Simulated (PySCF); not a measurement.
Gas-phase reaction: 2 GaCl₂NH₂ = GaCl + 2 N + GaCl₃ + 2 H₂

Method: PySCF energies plus ideal-gas RRHO corrections (1 bar). † marks an energy on the PBE0/def2-TZVP geometry and frequencies; other levels use their own. MP2 and CCSD(T) freeze the core. 6-31G* has spherical d functions here. Open shells (unrestricted): N (multiplicity 4); the rest are closed-shell singlets. B3LYP is the form with VWN-RPA correlation. Ga: all electrons, no relativistic terms. GaCl₂NH₂: computed as isolated molecules; such fragments, hydroxides, amides, oligomers or adducts are transient or little studied in the gas. MP2 isn't extrapolated to the basis-set limit; its ΔH°(298 K) is 1069.5 kJ in def2-SVP and 1142.1 kJ in def2-TZVPP. CCSD(T) isn't extrapolated to the basis-set limit; its ΔH°(298 K) is 999.0 kJ in def2-SVP and 1069.8 kJ in def2-TZVPP. The harmonic model lacks anharmonicity and excited electronic states, which grow with temperature; levels with a mode under 35 cm⁻¹ are left out. Soft modes under 120 cm⁻¹ make the harmonic entropy rough for GaCl₂NH₂. Warning, point group unlike the PBE0 one: GaCl₂NH₂ (B3LYP/6-31G*).

ΔH° and ΔS° at 298 K: B3LYP/6-31G* 1018 kJ, 449 J/K; CCSD(T)/def2-SVP† 999 kJ, 436 J/K; HF/def2-TZVP† 594 kJ, 436 J/K; M06-2X/def2-TZVP† 1126 kJ, 436 J/K; MP2/def2-SVP† 1070 kJ, 436 J/K; MP2/def2-TZVPP† 1142 kJ, 436 J/K.

Task: With the heat capacities included, give log10 K (1 bar) at 600, 1000, 1600, 1800, 2000 K from B3LYP/6-31G*, CCSD(T)/def2-SVP†, HF/def2-TZVP†, M06-2X/def2-TZVP†, MP2/def2-SVP†, MP2/def2-TZVPP†.

Result: 
| T (K) | B3LYP/6-31G* | CCSD(T)/def2-SVP† | HF/def2-TZVP† | M06-2X/def2-TZVP† | MP2/def2-SVP† | MP2/def2-TZVPP† |
|---|---|---|---|---|---|---|
| 600 | -65.0 | -64.0 | -28.7 | -75.0 | -70.1 | -76.4 |
| 1000 | -29.3 | -29.0 | -7.8 | -35.6 | -32.7 | -36.4 |
| 1600 | -9.3 | -9.4 | 3.9 | -13.5 | -11.7 | -14.0 |
| 1800 | -5.6 | -5.8 | 6.0 | -9.5 | -7.8 | -9.9 |
| 2000 | -2.7 | -2.9 | 7.7 | -6.2 | -4.7 | -6.6 |
